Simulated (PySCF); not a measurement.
Ligand exchange on a metal centre used in film growth or etching (Ti Br-H). Isolated molecules, 0 K electronic values unless said otherwise.

Method: PBE-D3(BJ)/def2-TZVP // TPSS-D3(BJ)/def2-SVP run with PySCF. 

```json
[
 {"species": "0 of 4 Br replaced by H", "coordination number": "4", "mean distance from the central atom to its bonded neighbours (Å)": "2.326", "HOMO–LUMO gap (eV)": "3.01", "charge on the central atom (Mulliken) (e)": "0.83"},
 {"species": "1 of 4 Br replaced by H", "coordination number": "4", "mean distance from the central atom to its bonded neighbours (Å)": "2.160", "HOMO–LUMO gap (eV)": "3.16", "charge on the central atom (Mulliken) (e)": "…"},
 {"species": "2 of 4 Br replaced by H ([Ti(Br)2(H)2])", "coordination number": "4", "mean distance from the central atom to its bonded neighbours (Å)": "2.004", "HOMO–LUMO gap (eV)": "…", "charge on the central atom (Mulliken) (e)": "0.72"},
 {"species": "3 of 4 Br replaced by H ([Ti(Br)(H)3])", "coordination number": "…", "mean distance from the central atom to its bonded neighbours (Å)": "1.850", "HOMO–LUMO gap (eV)": "3.15", "charge on the central atom (Mulliken) (e)": "…"},
 {"species": "4 of 4 Br replaced by H ([Ti(H)4])", "coordination number": "4", "mean distance from the central atom to its bonded neighbours (Å)": "1.699", "HOMO–LUMO gap (eV)": "3.12", "charge on the central atom (Mulliken) (e)": "…"}
]
```

Task: Fill in the missing entries.

Result: 
- 1 of 4 Br replaced by H, charge on the central atom (Mulliken) (e): 0.78
- 2 of 4 Br replaced by H ([Ti(Br)2(H)2]), HOMO–LUMO gap (eV): 3.11
- 3 of 4 Br replaced by H ([Ti(Br)(H)3]), coordination number: 4
- 3 of 4 Br replaced by H ([Ti(Br)(H)3]), charge on the central atom (Mulliken) (e): 0.64
- 4 of 4 Br replaced by H ([Ti(H)4]), charge on the central atom (Mulliken) (e): 0.55
